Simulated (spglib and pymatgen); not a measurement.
```
Tb3Ga9Pt2
1.0
   -2.14331     4.80462     6.27653
    2.14331    -4.80462     6.27653
    2.14331     4.80462    -6.27653
Tb Ga Pt
3 9 2
Direct
  0.00000   0.00000   0.00000
  0.30404   0.30404   0.00000
  0.69596   0.69596   0.00000
  0.50000   0.00000   0.50000
  0.97577   0.34398   0.63179
  0.02423   0.65602   0.36821
  0.71219   0.34398   0.36821
  0.28781   0.65602   0.63179
  0.85755   0.13903   0.71852
  0.14245   0.86097   0.28148
  0.42051   0.13903   0.28148
  0.57949   0.86097   0.71852
  0.30811   0.50000   0.80811
  0.69189   0.50000   0.19189
```

Task: Give the reciprocal lattice vectors (with 2π) and the volume of the Brillouin zone.

Result: rows in 1/Å:
```
0.0000  0.6539  0.5005
1.4658  0.0000  0.5005
1.4658  0.6539  0.0000
```

Zone volume 0.9594 Å⁻³.

Task: Reduce the Γ-centred 10×10×10 Monkhorst–Pack mesh by symmetry and time reversal: how many points are left?

Result: 171 of 1000.

Task: Which high-symmetry points and path would a band plot use?

Result: Several could match; the one computed here: the path of Hinuma et al. (seekpath, lattice type oI1): Γ–X, X–F_2, Σ_0–Γ, Γ–Y_0, U_0–X, Γ–R, R–W, W–S, S–Γ, Γ–T, T–W.

```
point       k1       k2       k3
-----  -------  -------  -------
Γ       0.0000   0.0000   0.0000
X       0.5000   0.5000  -0.5000
F_2     0.2792   0.7208  -0.2792
Σ_0    -0.2792   0.2792   0.2792
Y_0     0.3965  -0.3965   0.3965
U_0     0.6035   0.3965  -0.3965
R       0.0000   0.5000   0.0000
W       0.2500   0.2500   0.2500
S       0.5000   0.0000   0.0000
T       0.0000   0.0000   0.5000
```

Coordinates from mp-1103677 of the Materials Project (computed, not measured). (spglib and pymatgen; tolerance 0.01 Å.)
